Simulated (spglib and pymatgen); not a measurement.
Film: In3Pt2, P-3m1 (No. 164), a = b = 4.5723 Å, c = 5.5764 Å, α = β = 90.00°, γ = 120.00°.

Substrate: TiO2, P4₂/mnm (No. 136), a = b = 4.5998 Å, c = 2.9592 Å, α = β = γ = 90.00°; face (001).

**Question.** How well do low-index faces of In3Pt2 match TiO2 (001)? Give a small common cell within about 3 % in length and 1 % in angle.

**Answer.** One answer among several that fit: lattice matching after Zur and McGill, cells up to 250 Å², about 3 % in length and 1 % in angle, strain as put on the film; geometry alone, chemistry at the interface ignored.

```json
[
 {"film face": "(001)", "film meshes": "8", "substrate meshes": "7", "area (Å²)": "148.1", "side 1 (Å)": "4.60", "side 2 (Å)": "32.20", "angle (°)": "90.0", "strain 1 (%)": "+0.6", "strain 2 (%)": "+1.6"},
 {"film face": "(100)", "film meshes": "5", "substrate meshes": "6", "area (Å²)": "127.0", "side 1 (Å)": "4.60", "side 2 (Å)": "27.60", "angle (°)": "90.0", "strain 1 (%)": "+0.6", "strain 2 (%)": "-1.0"},
 {"film face": "(110)", "film meshes": "none", "substrate meshes": "–", "area (Å²)": "–", "side 1 (Å)": "–", "side 2 (Å)": "–", "angle (°)": "–", "strain 1 (%)": "–", "strain 2 (%)": "–"},
 {"film face": "(012)", "film meshes": "none", "substrate meshes": "–", "area (Å²)": "–", "side 1 (Å)": "–", "side 2 (Å)": "–", "angle (°)": "–", "strain 1 (%)": "–", "strain 2 (%)": "–"}
]
```

TiO2: Coordinates from mp-2657 of the Materials Project (computed, not measured).

Structure: Materials Project mp-1069815, relaxed with DFT. By spglib and pymatgen, symprec 0.01 Å.
